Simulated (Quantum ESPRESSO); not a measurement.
## Ba(MgAs)$_{2}$: field gradients at the nuclei

```
CELL_PARAMETERS angstrom
      4.49298     0.00000     0.00000
     -2.24649     3.89103     0.00000
      0.00000     0.00000     7.77006
ATOMIC_POSITIONS crystal
  Ba 0.00000 0.00000 0.00000
  Mg 0.66667 0.33333 0.37726
  Mg 0.33333 0.66667 0.62274
  As 0.66667 0.33333 0.72476
  As 0.33333 0.66667 0.27524
```
Geometry: a computed entry of the Materials Project; it was not checked against measured cells. It is Ba(MgAs)2 in P-3m1; whether this form has been observed was not checked. Stability against distortions was not tested. Forces on the atoms reach 0.17 eV/Å at this level.

Principal values are ordered |Vxx| ≤ |Vyy| ≤ |Vzz|, η = (Vxx − Vyy)/Vzz, and C_Q = eQVzz/h is given by its size. Cores are frozen. Against all-electron runs on small test molecules, this scheme's |Vzz| missed by −8 % on As. Ba had no test against all-electron runs. Spin–orbit coupling is left out, a limit on Ba. Static lattice: thermal averaging is not included.

Quadrupole moments taken as inputs (sizes, barn, from the tables of PySCF and pymatgen): ¹³⁷Ba 0.245, ²⁵Mg 0.199, ⁷⁵As 0.314.

What do the calculations give at each independent site (field gradients by PBE PAW (JTH datasets; density from pw.x of a modified build of Quantum ESPRESSO, gradients reconstructed from it by a script), 20 Ha, k-mesh 6×6×3 through Γ)?


| site | site symmetry | Vzz (10²¹ V/m²) | η_Q | ∣C_Q∣ (MHz) |
|---|---|---|---|---|
| Ba (atom 1) | -3m | -4.23 | 0.00 | 25.1 (¹³⁷Ba) |
| Mg (atoms 2, 3) | 3m | under 0.2 | – | under 0.94 (²⁵Mg) |
| As (atoms 4, 5) | 3m | -0.49 | 0.00 | 3.73 (⁷⁵As) |
